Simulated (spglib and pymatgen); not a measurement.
SrNdMnO₄: tetragonal, a = 3.8569 Å, b = 3.8569 Å, c = 12.8010 Å, α = 90.00°, β = 90.00°, γ = 90.00°.

Question: Compute d for (2 -1 1) and (-1 2 2) and their interplanar angle.

Answer: d(2 -1 1) = 1.709 Å, d(-1 2 2) = 1.665 Å, angle between normals 137.0°; both lie in the zone [-4 -5 3].

Question: Give the spacings of the planes (-2 1 2) and (132) and the angle between them.

Answer: d(-2 1 2) = 1.665 Å, d(132) = 1.198 Å, angle between normals 79.5°; both lie in the zone [-4 6 -7].

Question: Compute d for (213) and (133) and their interplanar angle.

Answer: d(213) = 1.599 Å, d(133) = 1.173 Å, angle between normals 42.8°; both lie in the zone [-6 -3 5].

Coordinates from mp-1217982 of the Materials Project (computed, not measured). Analysis: spglib and pymatgen, 0.01 Å.
